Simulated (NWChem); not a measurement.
C2H4BFO2; SMILES C(=O)B(CF)O

```xyz
10

O     -0.9677    -2.1420     0.3807
C      0.1429    -1.6592     0.3344
B      0.3570    -0.0827     0.1343
O      1.6078     0.3979     0.0909
C     -0.8634     0.9063    -0.0116
F     -0.3788     2.1998    -0.1709
H      1.0464    -2.3228     0.4328
H      1.5920     1.3600    -0.0336
H     -1.4966     0.6458    -0.8787
H     -1.5229     0.8714     0.8741
```
Atoms are numbered in this order, from 1.

All runs: NWChem. Pople sets run with spherical d functions. Coordinates come from a PBE0/def2-SVP optimisation. Atomic charges in e: unrestrained fits to the electrostatic potential beside Mulliken populations; buried atoms are poorly determined by the fit.

For level Hartree-Fock/6-31G*:

```yaml
Mulliken O1: -0.49
ESP B3: 0.49
Mulliken B3: 0.61
ESP O4: -0.72
Mulliken O4: -0.71
Mulliken C5: -0.07
```

Task: What are these values for level B3LYP/def2-SVP?

Result: The Mulliken O1 comes out as -0.22 and the ESP B3 is 0.29. The Mulliken B3 comes out as -0.18 and the ESP O4 is -0.58. The Mulliken O4 comes out as -0.06 and the Mulliken C5 is 0.26.
